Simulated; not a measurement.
H$_{2}$I$_{2}$Si, charge +1, doublet, at the geometry of the source list (a state made from the parent by changing its charge; the spin is typed, not shown lowest) (core potentials on I); R2SCAN/def2-SVP.

Input for the program:
Input for the program:
```yaml
crystal:
  periodic: [false, false, false]
  atoms:
    - {symbol: Si, position_ang: [-0.00390000, -0.26580000, 0.00550000]}
    - {symbol: I, position_ang: [2.01550000, 1.13410000, 0.00510000]}
    - {symbol: I, position_ang: [-1.98110000, 1.19200000, -0.05340000]}
    - {symbol: H, position_ang: [-0.03290000, -1.00430000, 1.25140000]}
    - {symbol: H, position_ang: [0.00240000, -1.05600000, -1.20860000]}
basis:
  gaussian:
    orbitals: def2-SVP
hamiltonian:
  xc: r2scan
total_charge: 1
magnetization: {spin_polarized: true, initial_magnetization: 1}
```

It wrote (shortened):

```
Functional definition: r2SCAN
944 factors; their error is unknown
mean field evaluation 1: about -24106.3497 eV, gradient 1.1e1 eV
mean field evaluation 2: about -24103.8621 eV, gradient 1.9e1 eV
mean field evaluation 4: about -24107.3546 eV, gradient 8.5e-1 eV
mean field evaluation 8: about -24107.3580 eV, gradient 1.3e-1 eV
mean field evaluation 16: about -24107.3250 eV, gradient 3.5e-5 eV
mean field evaluation 32: about -24107.2864 eV, gradient 2.1e-1 eV
mean field -24107.32501778 eV, -885.9278538718 hartree, gradient 8.9e-6 eV, S^2 0.754438; 8 other end points of the search recorded, 0 dependent functions left out
reference -24107.32502740 eV, -885.9278542253 hartree; 33, 32 occupied and 47, 48 virtual orbitals, 944 factors
Total energy: -24107.32502740 eV, -885.9278542253 hartree
```
